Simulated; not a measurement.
Input (B3LYP-D3(BJ)/def2-TZVP):

Input for the program:
```yaml
crystal:
  periodic: [false, false, false]
  atoms:
    - {symbol: C, position_ang: [-0.66056198, -1.29208212, -1.58457333]}
    - {symbol: Si, position_ang: [-0.06190940, -0.23263959, -0.25330579]}
    - {symbol: C, position_ang: [0.08855057, 1.58870580, -0.86243405]}
    - {symbol: C, position_ang: [-1.33459555, -0.18848354, 1.19213129]}
    - {symbol: C, position_ang: [1.60725655, -0.35734539, 0.79543121]}
    - {symbol: H, position_ang: [-0.87263663, -2.33002782, -1.30382113]}
    - {symbol: H, position_ang: [-0.05030418, -1.29865776, -2.49490142]}
    - {symbol: H, position_ang: [0.33770888, 2.29081852, -0.06770553]}
    - {symbol: H, position_ang: [-0.83865921, 1.92272397, -1.32012621]}
    - {symbol: H, position_ang: [0.86622075, 1.66504070, -1.61979487]}
    - {symbol: H, position_ang: [-2.32775719, 0.05910760, 0.82718707]}
    - {symbol: H, position_ang: [-1.39949174, -1.16801594, 1.66134002]}
    - {symbol: H, position_ang: [-1.07919140, 0.52945648, 1.97068433]}
    - {symbol: H, position_ang: [1.66395848, -1.32048430, 1.30634482]}
    - {symbol: H, position_ang: [2.47556739, -0.30258728, 0.13600239]}
    - {symbol: H, position_ang: [1.73451469, 0.41556129, 1.55656837]}
basis:
  gaussian:
    orbitals: def2-TZVP
hamiltonian:
  xc: b3lyp
  dispersion: d3bj
total_charge: -1
relax: {f_tol: 0.002, max_steps: 150}
```

End of the output:

```
Atom 2 at     0.070119     1.602602    -0.864512 Å, force    -0.000047     0.000561     0.000131 eV/Å
Atom 3 at    -1.353518    -0.176135     1.191507 Å, force    -0.000327     0.000263     0.000439 eV/Å
Atom 4 at     1.591004    -0.371712     0.770909 Å, force     0.000059    -0.000155    -0.000026 eV/Å
Atom 5 at    -0.832253    -2.338693    -1.253992 Å, force     0.000127    -0.000224     0.000375 eV/Å
Atom 6 at     0.009612    -1.286018    -2.470339 Å, force     0.000381    -0.000013    -0.000104 eV/Å
Atom 7 at     0.402788     2.298262    -0.085963 Å, force     0.000035     0.000041    -0.000243 eV/Å
Atom 8 at    -0.893667     1.945329    -1.249378 Å, force     0.000053     0.000080     0.000150 eV/Å
Atom 9 at     0.790357     1.656188    -1.687828 Å, force    -0.000175     0.000050    -0.000100 eV/Å
Atom 10 at    -2.325856     0.156354     0.819378 Å, force     0.000095     0.000095     0.000108 eV/Å
Atom 11 at    -1.484363    -1.185435     1.596053 Å, force    -0.000172     0.000074    -0.000027 eV/Å
Atom 12 at    -1.053891     0.477296     2.018551 Å, force    -0.000195    -0.000146     0.000066 eV/Å
Atom 13 at     1.628586    -1.347311     1.267333 Å, force     0.000034    -0.000301     0.000085 eV/Å
Atom 14 at     2.445633    -0.326912     0.087363 Å, force     0.000279     0.000009    -0.000220 eV/Å
Atom 15 at     1.727806     0.404429     1.536838 Å, force    -0.000132     0.000258     0.000124 eV/Å
Dipole moment:     0.254400     0.523901     0.629345 e Å
```

It need not be the lowest isomer of its formula. Whether it binds its extra electron was not tested at this geometry.
